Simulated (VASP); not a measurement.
**LaBi2ClO4: the band gap up a ladder of functionals**

Aim: the band gap of LaBi2ClO4 at many levels of theory on one cell, with the cost of each. The levels: LDA, PBEsol, r2SCAN, TB-mBJ, SCAN, AM05, HSE06, PBEsol + SOC and TB-mBJ + SOC. The start is a computed cell from the Materials Project.

Main program and level: VASP 6.6.1; LDA; plane waves and PAW (La, Bi_d, Cl, O), in the first sound run; inputs show where later runs differ.

### 1. Starting point

It takes space group P4/mmm (No. 123, tetragonal). The conventional cell has a = 3.989 Å, b = 3.989 Å, c = 9.333 Å, α = 90.00°, β = 90.00°, γ = 90.00°. La has 8 O at 2.50 Å nearest. Nearest to Bi lie 4 O at 2.27 Å. Cl has 8 Bi at 3.50 Å nearest. O has 2 Bi at 2.27 Å and 2 La at 2.50 Å nearest. Farther neighbours and most contacts between anions are not listed.

As a file:

```cif
data_structure
_symmetry_space_group_name_H-M 'P4/mmm'
_symmetry_Int_Tables_number 123
_cell_length_a 3.9889
_cell_length_b 3.9889
_cell_length_c 9.3332
_cell_angle_alpha 90.000
_cell_angle_beta 90.000
_cell_angle_gamma 90.000
_cell_volume 148.50
loop_
_atom_site_label
_atom_site_type_symbol
_atom_site_symmetry_multiplicity
_atom_site_Wyckoff_symbol
_atom_site_fract_x
_atom_site_fract_y
_atom_site_fract_z
_atom_site_occupancy
La1 La 1 a 0.00000 0.00000 0.00000 1
Bi1 Bi 2 h 0.50000 0.50000 0.27838 1
Cl1 Cl 1 b 0.00000 0.00000 0.50000 1
O1 O 4 i 0.00000 0.50000 0.16166 1
```

### 2. Bands with LDA, k 4×4×2

The mesh alone shows little of the dispersion and can miss band extrema, so KPOINTS_OPT adds a path through the symmetry points after the self-consistent cycle. LDA, the lowest rung, knows the local density alone.

INCAR reads:

```
SYSTEM = LaBi2ClO4
PREC = Accurate
ENCUT = 520
EDIFF = 1E-06
NELM = 100
ISMEAR = 0
SIGMA = 0.02
LREAL = .FALSE.
ALGO = Normal
GGA = CA
NBANDS = 56
LASPH = .TRUE.
LORBIT = 11
LWAVE = .FALSE.
LCHARG = .FALSE.
KPAR = 4
NCORE = 2
```

POSCAR reads:

```
LaBi2ClO4
1.0
    3.9888970000      0.0000000000      0.0000000000
    0.0000000000      3.9888970000      0.0000000000
    0.0000000000      0.0000000000      9.3331850000
La Bi Cl O
1 2 1 4
Direct
    0.0000000000      0.0000000000      0.0000000000
    0.5000000000      0.5000000000      0.2783770000
    0.5000000000      0.5000000000      0.7216230000
    0.0000000000      0.0000000000      0.5000000000
    0.0000000000      0.5000000000      0.1616560000
    0.0000000000      0.5000000000      0.8383440000
    0.5000000000      0.0000000000      0.1616560000
    0.5000000000      0.0000000000      0.8383440000
```

KPOINTS reads:

```
Automatic mesh
0
Gamma
4 4 2
0 0 0
```

KPOINTS_OPT reads:

```
Line mode
12
Line-mode
Reciprocal
  0.00000000   0.00000000   0.00000000 GAMMA
  0.00000000   0.50000000   0.00000000 X

  0.00000000   0.50000000   0.00000000 X
  0.50000000   0.50000000   0.00000000 M

  0.50000000   0.50000000   0.00000000 M
  0.00000000   0.00000000   0.00000000 GAMMA

  0.00000000   0.00000000   0.00000000 GAMMA
  0.00000000   0.00000000   0.50000000 Z

  0.00000000   0.00000000   0.50000000 Z
  0.00000000   0.50000000   0.50000000 R

  0.00000000   0.50000000   0.50000000 R
  0.50000000   0.50000000   0.50000000 A

  0.50000000   0.50000000   0.50000000 A
  0.00000000   0.00000000   0.50000000 Z

  0.00000000   0.50000000   0.00000000 X
  0.00000000   0.50000000   0.50000000 R

  0.50000000   0.50000000   0.00000000 M
  0.50000000   0.50000000   0.50000000 A
```

Potentials, in the order of the species: La, Bi_d, Cl and O (PBE family, release 64).

Launch:

```bash
$ mpirun -np 8 vasp_std
```

Log:

```text
[banner, memory and clock lines left out]
running    8 mpi-ranks, on    1 nodes
 distrk:  each k-point on    2 cores,    4 groups
 distr:  one band on    2 cores,    1 groups

 POSCAR found type information on POSCAR LaBiClO
 POSCAR found :  4 types and       8 ions
|                                                                             |
|               ----> ADVICE to this user running VASP <----                  |
|                                                                             |
|     You enforced a specific xc type in the INCAR file but a different       |
|     [... a line on the potential file left out ...]
|     I HOPE YOU KNOW WHAT YOU ARE DOING!                                     |
|                                                                             |

 LDA part: xc-table for (Slater(with rela. corr.)+CA(PZ))
 , standard interpolation
 POSCAR, INCAR and KPOINTS ok, starting setup
 FFT: planning ... GRIDC
 FFT: planning ... GRID_SOFT
 FFT: planning ... GRID
 WAVECAR not read
 entering main loop
       N       E                     dE             d eps       ncg     rms          rms(c)
DAV:   1     0.878366633987E+03    0.87837E+03   -0.31848E+04  1592   0.177E+03
DAV:   2     0.118982860559E+03   -0.75938E+03   -0.67117E+03  1416   0.463E+02
DAV:   3    -0.516156869063E+02   -0.17060E+03   -0.15956E+03  1576   0.204E+02
DAV:   4    -0.652619801899E+02   -0.13646E+02   -0.13416E+02  1832   0.615E+01
DAV:   5    -0.661067864896E+02   -0.84481E+00   -0.84266E+00  2368   0.143E+01    0.162E+01
DAV:   6    -0.569477621896E+02    0.91590E+01   -0.26417E+01  2176   0.481E+01    0.707E+00
DAV:   7    -0.565430982239E+02    0.40466E+00   -0.53942E+00  1888   0.134E+01    0.395E+00
DAV:   8    -0.563078024607E+02    0.23530E+00   -0.93337E-01  2120   0.457E+00    0.120E+00
DAV:   9    -0.562764341279E+02    0.31368E-01   -0.12299E-01  2104   0.195E+00    0.506E-01
DAV:  10    -0.562758798341E+02    0.55429E-03   -0.32880E-02  1752   0.110E+00    0.213E-01
DAV:  11    -0.562758883989E+02   -0.85647E-05   -0.35530E-03  2128   0.378E-01    0.102E-01
DAV:  12    -0.562758942290E+02   -0.58301E-05   -0.80228E-04  2136   0.173E-01    0.273E-02
DAV:  13    -0.562759002715E+02   -0.60426E-05   -0.90879E-05  1880   0.438E-02    0.179E-02
DAV:  14    -0.562758974490E+02    0.28225E-05   -0.28054E-05  2000   0.288E-02    0.722E-03
DAV:  15    -0.562758975128E+02   -0.63766E-07   -0.48760E-06  1632   0.104E-02
   1 F= -.56275898E+02 E0= -.56275898E+02  d E =-.903118E-12
 Start KPOINTS_OPT (optional k-point list driver)
k-point batch [1-12\108]
       N       E                     dE             ncg
DAV:   1     0.514922495885E+04   -0.55736E+04     1592
DAV:   2    -0.388548226302E+04   -0.90347E+04     1384
DAV:   3    -0.590938585837E+04   -0.20239E+04     1608
DAV:   4    -0.607665992234E+04   -0.16727E+03     1896
DAV:   5    -0.608626211214E+04   -0.96022E+01     2392
DAV:   6    -0.608650665528E+04   -0.24454E+00     2000
DAV:   7    -0.608652150886E+04   -0.14854E-01     2464
DAV:   8    -0.608652199065E+04   -0.48179E-03     2032
DAV:   9    -0.608652201652E+04   -0.25873E-04     2400
DAV:  10    -0.608652201730E+04   -0.77909E-06     1200
[...]
k-point batch [97-108\108]
       N       E                     dE             ncg
DAV:   1     0.473929466523E+04   -0.25774E+05     1592
DAV:   2    -0.410488206631E+04   -0.88442E+04     1424
DAV:   3    -0.596995750756E+04   -0.18651E+04     1576
DAV:   4    -0.611093571785E+04   -0.14098E+03     1888
DAV:   5    -0.612028152998E+04   -0.93458E+01     2328
DAV:   6    -0.612058755171E+04   -0.30602E+00     2032
DAV:   7    -0.612060748021E+04   -0.19929E-01     2440
DAV:   8    -0.612060810321E+04   -0.62300E-03     2000
DAV:   9    -0.612060815566E+04   -0.52448E-04     2368
DAV:  10    -0.612060815696E+04   -0.13038E-05     1264
DAV:  11    -0.612060815712E+04   -0.15584E-06      960
```

Elapsed: 41 s, on 8 MPI ranks of Intel Xeon 6975P-C (Granite Rapids), shared host; peak memory 2 GiB; 5.4 min of CPU time.

Lines that name or quote the potential files are left out of all logs, and their timing lines are given in words.

OUTCAR, selected parts (step 2):

```text
ion  position               nearest neighbor table
   1  0.000  0.000  0.000-   5 2.50   6 2.50   7 2.50   8 2.50   5 2.50   6 2.50   7 2.50   8 2.50

  LATTYP: Found a simple tetragonal cell.
 ALAT       =     3.9888970000
 C/A-ratio  =     2.3397909247

 Subroutine GETGRP returns: Found 16 space group operations
 (whereof 16 operations were pure point group operations)

The static configuration has the point symmetry D_4h.

 Found     12 irreducible k-points:

   k-points           NKPTS =     12   k-points in BZ     NKDIM =     12   number of bands    NBANDS=     56

   dimension x,y,z NGX =    30 NGY =   30 NGZ =   70
   dimension x,y,z NGXF=    60 NGYF=   60 NGZF=  140

   ENCUT  =  520.0 eV  38.22 Ry    6.18 a.u.   7.42  7.42 17.35*2*pi/ulx,y,z

   NELECT =      72.0000    total number of electrons

 k-points in reciprocal lattice and weights: Automatic mesh
   0.00000000  0.00000000  0.00000000       0.031
   0.25000000  0.00000000  0.00000000       0.125
   0.50000000  0.00000000  0.00000000       0.062
   0.25000000  0.25000000  0.00000000       0.125
   0.50000000  0.25000000  0.00000000       0.125
   0.50000000  0.50000000  0.00000000       0.031
   0.00000000  0.00000000  0.50000000       0.031
   0.25000000  0.00000000  0.50000000       0.125
   0.50000000  0.00000000  0.50000000       0.062
   0.25000000  0.25000000  0.50000000       0.125
   0.50000000  0.25000000  0.50000000       0.125
   0.50000000  0.50000000  0.50000000       0.031

 average (electrostatic) potential at core
       1 -96.2003       2-105.3900       3-105.3900       4 -89.4425       5 -68.7947
       6 -68.7947       7 -68.7947       8 -68.7947

 E-fermi :   4.3156

 k-point     1 :       0.0000    0.0000    0.0000
  band No.  band energies     occupation
    ...
     32       3.2291      2.00000
     33       3.3071      2.00000
     34       3.8495      2.00000
     35       3.8626      2.00000
     36       3.8626      2.00000
     37       5.4115      0.00000
     38       7.6528      0.00000
     39       9.6746      0.00000
     40       9.6746      0.00000
     41       9.7123      0.00000
    ...

 k-point     2 :       0.2500    0.0000    0.0000
  band No.  band energies     occupation
    ...
     32       3.2258      2.00000
     33       3.4663      2.00000
     34       3.6696      2.00000
     35       3.7063      2.00000
     36       4.0425      2.00000
     37       7.0051      0.00000
     38       8.0137      0.00000
     39       8.4174      0.00000
     40       9.5728      0.00000
     41       9.5962      0.00000
    ...

 k-point     3 :       0.5000    0.0000    0.0000
  band No.  band energies     occupation
    ...
     32       3.2518      2.00000
     33       3.5388      2.00000
     34       3.7059      2.00000
     35       3.9186      2.00000
     36       4.0066      2.00000
     37       7.4433      0.00000
     38       8.5502      0.00000
     39       9.3125      0.00000
     40       9.3165      0.00000
     41       9.3311      0.00000
    ...

  Total       -6.4924512     -6.4924512     -5.8039790      0.0000000      0.0000000     -0.0000000
  in kB      -70.0460675    -70.0460675    -62.6182456      0.0000000      0.0000000     -0.0000000
  external PRESSURE =     -67.5701269 kB  Pullay stress =       0.0000000 kB

  energy-cutoff  :      520.00
  volume of cell :      148.50
      direct lattice vectors                 reciprocal lattice vectors
     3.988897000  0.000000000  0.000000000     0.250695869  0.000000000  0.000000000
     0.000000000  3.988897000  0.000000000     0.000000000  0.250695869  0.000000000
     0.000000000  0.000000000  9.333185000     0.000000000  0.000000000  0.107144560

 POSITION                                       TOTAL-FORCE (eV/Angst)
 -----------------------------------------------------------------------------------
      0.00000      0.00000      0.00000         0.000000     -0.000000      0.000000
      1.99445      1.99445      2.59814        -0.000000     -0.000000     -0.476907
      1.99445      1.99445      6.73504         0.000000      0.000000      0.476907
      0.00000      0.00000      4.66659         0.000000     -0.000000      0.000000
      0.00000      1.99445      1.50877         0.000000     -0.000000      0.097884
      0.00000      1.99445      7.82442         0.000000     -0.000000     -0.097884
      1.99445      0.00000      1.50877         0.000000     -0.000000      0.097884
      1.99445      0.00000      7.82442         0.000000     -0.000000     -0.097884
 -----------------------------------------------------------------------------------
    total drift:                                0.000000      0.000000     -0.000000

  FREE ENERGIE OF THE ION-ELECTRON SYSTEM (eV)
  ---------------------------------------------------
  free  energy   TOTEN  =       -56.2758975128 eV

  energy  without entropy=      -56.2758975128  energy(sigma->0) =      -56.27589751

 total charge
# of ion       s       p       d       f       tot
--------------------------------------------------
    1        2.046   5.688   0.576   0.245   8.556
    2        1.597   0.915  10.021   0.000  12.533
    3        1.597   0.915  10.021   0.000  12.533
    4        1.581   3.442   0.000   0.000   5.023
    5        1.557   3.401   0.000   0.000   4.958
    6        1.557   3.401   0.000   0.000   4.958
    7        1.557   3.401   0.000   0.000   4.958
    8        1.557   3.401   0.000   0.000   4.958
--------------------------------------------------
tot         13.049  24.565  20.619   0.245  58.478

[... 3 further parts left out ...]
```

Spin-orbit coupling is off here; with elements this heavy it splits and shifts levels by tenths of an eV or more. The PAW data sets were made with PBE, though LDA sets exist; this is a small mismatch. At this level the cell is under a tension of 6.8 GPa, so at these settings it is away from equilibrium.

This step gave:

```
SCF cycles                        : 15
electrons                         : 72
bands                             : 56
irreducible k-points              : 12
symmetry operations               : 16
free energy (TOTEN)               : -56.2759 eV
Fermi energy                      : 4.316 eV
pressure                          : -6.757 GPa
metallic                          : no
least gap on mesh and path        : 1.186 eV
least direct gap on mesh and path : 1.549 eV
valence top at k                  : 0.5, 0, 0.5
conduction bottom at k            : 0, 0, 0
least direct gap at k             : 0, 0, 0
```

The electronic bands at the labelled points (eV, zero at the valence-band top; v1 is the highest filled band, c1 the lowest empty one):

| point | v4 | v3 | v2 | v1 | c1 | c2 | c3 | c4 |
| --- | --- | --- | --- | --- | --- | --- | --- | --- |
| Γ | -0.92 | -0.38 | -0.36 | -0.36 | 1.19 | 3.43 | 5.45 | 5.45 |
| 0.45 of the way | -0.76 | -0.53 | -0.53 | -0.19 | 2.58 | 3.69 | 4.35 | 5.37 |
| X | -0.69 | -0.52 | -0.31 | -0.22 | 3.22 | 4.33 | 5.09 | 5.09 |
| 0.45 of the way | -0.95 | -0.77 | -0.56 | -0.38 | 3.98 | 4.06 | 4.63 | 4.65 |
| M | -0.65 | -0.57 | -0.39 | -0.17 | 3.85 | 3.97 | 3.97 | 4.91 |
| 0.45 of the way | -0.75 | -0.55 | -0.49 | -0.21 | 3.14 | 4.38 | 4.52 | 4.82 |
| Γ | -0.92 | -0.38 | -0.36 | -0.36 | 1.19 | 3.43 | 5.45 | 5.45 |
| 0.55 of the way | -0.92 | -0.45 | -0.37 | -0.37 | 1.35 | 3.18 | 5.39 | 5.39 |
| Z | -0.92 | -0.51 | -0.37 | -0.37 | 1.49 | 2.98 | 5.37 | 5.37 |
| 0.45 of the way | -0.74 | -0.60 | -0.56 | -0.22 | 2.94 | 3.08 | 4.70 | 5.36 |
| R | -0.78 | -0.52 | -0.50 | 0.00 | 3.77 | 4.55 | 4.62 | 4.62 |
| 0.45 of the way | -0.88 | -0.79 | -0.60 | -0.36 | 4.22 | 4.26 | 4.27 | 4.28 |
| A | -0.65 | -0.57 | -0.39 | -0.17 | 4.03 | 4.03 | 4.58 | 4.80 |
| 0.45 of the way | -0.97 | -0.54 | -0.47 | -0.22 | 3.57 | 3.72 | 4.49 | 4.66 |
| Z | -0.92 | -0.51 | -0.37 | -0.37 | 1.49 | 2.98 | 5.37 | 5.37 |
| jump to X | -0.69 | -0.52 | -0.31 | -0.22 | 3.22 | 4.33 | 5.09 | 5.09 |
| 0.55 of the way | -0.73 | -0.52 | -0.45 | -0.06 | 3.48 | 4.42 | 4.84 | 4.87 |
| R | -0.78 | -0.52 | -0.50 | 0.00 | 3.77 | 4.55 | 4.62 | 4.62 |
| jump to M | -0.65 | -0.57 | -0.39 | -0.17 | 3.85 | 3.97 | 3.97 | 4.91 |
| 0.55 of the way | -0.65 | -0.57 | -0.39 | -0.17 | 4.00 | 4.00 | 4.16 | 4.88 |
| A | -0.65 | -0.57 | -0.39 | -0.17 | 4.03 | 4.03 | 4.58 | 4.80 |

Of the projections kept (La, Bi, Cl, O), the largest for each band there; the rest of the weight can lie on other orbitals:

```
point      v4      v3      v2      v1       c1       c2       c3       c4
    Γ  O 0.91  O 0.82  O 0.90  O 0.90  Bi 0.82  Bi 0.81  La 0.89  La 0.89
    X  O 0.64  O 0.89  O 0.75  O 0.49  Bi 0.53   O 0.41  Bi 0.61  Bi 0.36
    M  O 0.96  O 0.96  O 0.91  O 0.91  La 0.56  Bi 0.55  Bi 0.55  Bi 0.47
    Γ  O 0.91  O 0.82  O 0.90  O 0.90  Bi 0.82  Bi 0.81  La 0.89  La 0.89
    Z  O 0.91  O 0.83  O 0.92  O 0.92  Bi 0.85  Bi 0.73  La 0.76  La 0.76
    R  O 0.88  O 0.89  O 0.76  O 0.52  Bi 0.41  Bi 0.52  Bi 0.50   O 0.39
```

Force by atom:

| atom | x (eV/Å) | y (eV/Å) | z (eV/Å) | size |
| --- | --- | --- | --- | --- |
| La1 | 0.000 | 0.000 | 0.000 | 0.000 |
| Bi2 | 0.000 | 0.000 | -0.477 | 0.477 |
| Bi3 | 0.000 | 0.000 | 0.477 | 0.477 |
| Cl4 | 0.000 | 0.000 | 0.000 | 0.000 |
| O5 | 0.000 | 0.000 | 0.098 | 0.098 |
| O6 | 0.000 | 0.000 | -0.098 | 0.098 |
| O7 | 0.000 | 0.000 | 0.098 | 0.098 |
| O8 | 0.000 | 0.000 | -0.098 | 0.098 |

The gap is 1.19 eV, indirect, from R to Γ.

[end of part 1 of 5]

[Lines on the potential files, build, host, timing and source positions are cut from VASP's logs without a mark.]

[Logs are printed without paths, hosts, clocks, repeated set-up lines and the standing remarks that a program may print on its own settings, such as how far it seeks lower states.]

[Hosts, paths, dates, database ids (printed as entryN), source tags and the programs' standing remarks are cut or masked in the printed files.]

[A measured line is paired with the nearest computed mode of its activity, which favours agreement.]

[In band tables of VASP the shares of atoms and orbitals are scaled to a sum of 1 inside the atoms' spheres.]
